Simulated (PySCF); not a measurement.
The scaffold SiH2(OH)-X carries different groups X. All species are isolated molecules in the gas phase. One relaxed conformer stands for each flexible species; it need not be the lowest. Strings in code marks are SMILES.

The vertical ionisation energy (Delta-SCF) from two functionals at the same geometries (PBE0-D4/def2-TZVP), both in PySCF: PBE-D3(BJ)/def2-TZVP and B3LYP-D3(BJ)/def2-TZVP. B3LYP has the VWN-RPA correlation part, as in Gaussian. Delta-SCF ions had no search for a lower state. 

```tsv
species	PBE-D3(BJ)/def2-TZVP (eV)
X = chloro (`O[SiH2]Cl` (H–O–Si–Cl torsion 61°))	10.73
X = vinyl (`C=C[SiH2]O` (C–C–Si–O torsion -6°, C–Si–O–H torsion -73°))	9.84
X = hydroxymethyl (`OC[SiH2]O`)	9.38
X = fluoromethyl	10.13
```

Problem. What does B3LYP-D3(BJ)/def2-TZVP give for each?

Solution. 
- X = chloro (`O[SiH2]Cl` (H–O–Si–Cl torsion 61°)): 11.17
- X = vinyl (`C=C[SiH2]O` (C–C–Si–O torsion -6°, C–Si–O–H torsion -73°)): 10.09
- X = hydroxymethyl (`OC[SiH2]O`): 9.81
- X = fluoromethyl: 10.62
Over these rows, drawn at random from the members with no instability flagged (it was tested for open shells, ions and some series alone), PBE minus B3LYP-D3(BJ): mean -0.40 eV, from -0.49 eV to -0.25 eV.
